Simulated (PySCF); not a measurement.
Gas-phase reaction: GaH + 2 NH₂ = GaH₃ + 2 NH

Computed with PySCF and rigid-rotor harmonic-oscillator thermochemistry at 1 bar. † marks an energy on the PBE0/def2-TZVP geometry and frequencies. MP2 and CCSD(T) freeze the core. Open shells (unrestricted): NH₂ (multiplicity 2), NH (multiplicity 3); the rest are closed-shell singlets. Ga: all electrons, no relativistic terms. GaH, GaH₃: computed as isolated molecules; such fragments, hydroxides, amides, oligomers or adducts are transient or little studied in the gas. MP2 isn't extrapolated to the basis-set limit. CCSD(T) isn't extrapolated to the basis-set limit.

M06-2X/def2-TZVP† gives ΔH°(298 K) = 265 kJ.

Task: What do MP2/def2-TZVPP†, PBE0/def2-SVP†, CCSD(T)/def2-SVP† give?

Result: MP2/def2-TZVPP†: 250 kJ; PBE0/def2-SVP†: 252 kJ; CCSD(T)/def2-SVP†: 217 kJ. For scale, ΔH°(298 K) is 265 kJ at this level, 265 kJ at ωB97M-V/def2-TZVP†, and runs from 70 to 544 kJ over the 20 levels computed.
